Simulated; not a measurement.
# Functionals side by side, with their cost (level): K2NaYBr6 (P1, 10 atoms in the cell)

Cell: a = 8.0267 Å, b = 8.0267 Å, c = 8.0267 Å, α = 60.00°, β = 60.00°, γ = 60.00°.

Program: an electronic-structure code, default PAW files; each row names its functional.

Base settings: basis.ecutwfc = 420 eV; kpoints.mp_grid.grid = 2 2 2; kpoints.mp_grid.shift = 0.5 0.5 0.5; hamiltonian.xc = hse06; hamiltonian.pseudopotentials = {kind: paw}, with the files named one by one; scf.occupations.method = fixed.

Differences are taken from HSE06, a reference of convenience: it is no measurement, and no ranking of the functionals follows. Where a row names another cutoff or potentials, its difference holds that change too.

Core times come from one kind of shared machine and are given to one figure; runs under 30 s give none.

The starting cell comes from a database of computed structures (which also holds hypothetical and non-ambient phases and stackings), without a prior relaxation at this level. Its atoms were displaced at random from the sites of space group no. 225. The program's pressure includes its estimate of the finite-basis (Pulay) stress. The shifted mesh does not hold Γ, so a gap read on it misses any band edge there.

| level | gap on the mesh less reference (eV) | pressure less reference (GPa) | largest difference in the force on any atom (eV/Å) | core time / reference (rough) |
|---|---|---|---|---|
| PBEsol (hamiltonian.pseudopotentials: {kind: paw}, with the files named one by one → {kind: paw} (the program's default PAW files)) | -1.294 | -0.73 | 0.100 | – |
| PBE0 | 0.733 | -0.02 | 0.003 | 0.8 |
| HSE06 | 0.000 | 0.00 | 0.000 | 1 |

PBEsol (hamiltonian.pseudopotentials: {kind: paw}, with the files named one by one → {kind: paw} (the program's default PAW files)) ran in under 30 s, against roughly 200 s for HSE06.

Keys are those of the program.
